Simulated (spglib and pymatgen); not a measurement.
# NdIn₅Co structure problem

A powder of NdIn5Co is tetragonal.

Simulated powder pattern, Cu Kα, λ = 1.54184 Å (kinematic, ideal powder, no thermal factors, no anomalous dispersion; the 18 strongest lines at most, above 1 %, up to 2θ = 90°):

```json
[
 {"2θ (°)": "19.35", "I/Imax (%)": "4.5"},
 {"2θ (°)": "27.50", "I/Imax (%)": "5.1"},
 {"2θ (°)": "29.97", "I/Imax (%)": "54"},
 {"2θ (°)": "35.60", "I/Imax (%)": "24"},
 {"2θ (°)": "36.49", "I/Imax (%)": "100"},
 {"2θ (°)": "39.28", "I/Imax (%)": "58"},
 {"2θ (°)": "45.56", "I/Imax (%)": "6.2"},
 {"2θ (°)": "54.05", "I/Imax (%)": "28"},
 {"2θ (°)": "56.31", "I/Imax (%)": "5.8"},
 {"2θ (°)": "56.77", "I/Imax (%)": "19"},
 {"2θ (°)": "63.78", "I/Imax (%)": "5.0"},
 {"2θ (°)": "65.52", "I/Imax (%)": "11"},
 {"2θ (°)": "68.42", "I/Imax (%)": "14"},
 {"2θ (°)": "68.83", "I/Imax (%)": "13"},
 {"2θ (°)": "69.39", "I/Imax (%)": "29"},
 {"2θ (°)": "84.10", "I/Imax (%)": "3.6"},
 {"2θ (°)": "84.48", "I/Imax (%)": "6.1"},
 {"2θ (°)": "88.49", "I/Imax (%)": "7.0"}
]
```

Index the lines and give the lattice centring and cell parameters.

Centring P, a = b = 4.5870 Å, c = 7.5654 Å, α = β = γ = 90.00°. Lines: 19.35° (100), 27.50° (110), 29.97° (111), 35.60° (003), 36.49° (112), 39.28° (200), 45.56° (113), 54.05° (203), 56.31° (114), 56.77° (220), 63.78° (204), 65.52° (311), 68.42° (115), 68.83° (223), 69.39° (312), 84.10° (314), 84.48° (400), 88.49° (206). The structure behind the pattern has space group P4/mmm (No. 123); the lines alone need not fix it.

Structure: Materials Project mp-1078125, relaxed with DFT. Analysis: spglib and pymatgen, 0.01 Å.
